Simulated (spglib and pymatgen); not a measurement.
```cif
data_F4S4Y4
_chemical_formula_sum 'Y4 S4 F4'
_space_group_name_H-M_alt 'P63/mmc'
_space_group_IT_number 194
_space_group_name_Hall '-P 6c 2c'
_cell_length_a 4.03179
_cell_length_b 4.03179
_cell_length_c 16.71982
_cell_angle_alpha 90.000
_cell_angle_beta 90.000
_cell_angle_gamma 120.000
loop_
_atom_site_label
_atom_site_type_symbol
_atom_site_symmetry_multiplicity
_atom_site_Wyckoff_symbol
_atom_site_fract_x
_atom_site_fract_y
_atom_site_fract_z
_atom_site_occupancy
Y1 Y 2 c 0.33333 0.66667 0.25000 1
Y2 Y 2 a 0.00000 0.00000 0.00000 1
S1 S 4 f 0.33333 0.66667 0.08613 1
F1 F 2 d 0.66667 0.33333 0.25000 1
F2 F 2 b 0.00000 0.00000 0.25000 1
```

Task: Compute the powder pattern for Ag Kα radiation (λ = 0.560885 Å).

Result: Simulated powder pattern, Ag Kα, λ = 0.560885 Å (kinematic, ideal powder, no thermal factors, no anomalous dispersion; the 30 strongest lines at most, above 1 %, up to 2θ = 30°):

```tsv
2θ (°)	I/Imax (%)	hkl
7.69	88	(0004)
9.41	81	(1 0 -1 1)
9.99	100	(1 0 -1 2)
11.55	11	(0006)
12.01	29	(1 0 -1 4)
13.34	29	(1 0 -1 5)
14.80	76	(1 0 -1 6)
15.42	17	(0008)
15.99	98	(1 1 -2 0)
16.36	21	(1 0 -1 7)
17.77	61	(1 1 -2 4)
17.99	7.7	(1 0 -1 8)
18.59	13	(2 0 -2 1)
18.89	20	(2 0 -2 2)
19.77	12	(1 1 -2 6)
20.05	6.5	(2 0 -2 4)
20.88	8.6	(2 0 -2 5)
21.44	12	(1 0 -1 10)
21.85	25	(2 0 -2 6)
22.29	34	(1 1 -2 8)
22.95	8.1	(2 0 -2 7)
23.22	16	(0 0 0 12)+(1 0 -1 11)
24.62	12	(2 1 -3 1)
24.85	17	(2 1 -3 2)
26.41	8.7	(2 1 -3 5)
27.20	26	(2 1 -3 6)
27.89	17	(3 0 -3 0)
28.10	8.9	(2 1 -3 7)
28.32	36	(1 1 -2 12)+(2 0 -2 11)
28.97	13	(3 0 -3 4)
```

Structure: Materials Project mp-3632, relaxed with DFT. (spglib and pymatgen; tolerance 0.01 Å.)
